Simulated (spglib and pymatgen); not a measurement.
## Tb₅Bi₃ in Pnma

Space group Pnma (No. 62); a = 8.275 Å, b = 9.508 Å, c = 12.103 Å, α = β = γ = 90.00°

```
atom  site  symmetry       x       y       z
----  ----  --------  ------  ------  ------
Tb      4c       .m.  0.1450  0.2500  0.7143
Tb      8d         1  0.1944  0.5629  0.4411
Tb      4c       .m.  0.4749  0.2500  0.4880
Tb      4c       .m.  0.3151  0.2500  0.2191
Bi      4c       .m.  0.0903  0.2500  0.4582
Bi      8d         1  0.0665  0.5045  0.1739
```

All Tb atoms are moved by 0.15 Å along [010], the rest is kept.

Task: Which space group has the crystal after this change?

Result: Orthorhombic, point group mm2 (order 4, from 8), Pearson symbol oP32. Geometry alone; nothing is said of energy. Sites in one of the equivalent settings:

Space group Pna2₁ (No. 33); a = 8.2753 Å, b = 12.1033 Å, c = 9.5080 Å, α = β = γ = 90.00°

```tsv
atom	site	symmetry	x	y	z
Tb	4a	1	0.1450	0.2857	0.2658
Tb	4a	1	0.3056	0.0589	0.0787
Tb	4a	1	0.3056	0.0589	0.4529
Tb	4a	1	0.0251	0.0120	0.7658
Tb	4a	1	0.1849	0.2809	0.7658
Bi	4a	1	0.0903	0.5418	0.2500
Bi	4a	1	0.4335	0.3261	0.4955
Bi	4a	1	0.4335	0.3261	0.0045
```

Coordinates from mp-31463 of the Materials Project (computed, not measured). Analysis: spglib and pymatgen, 0.01 Å.
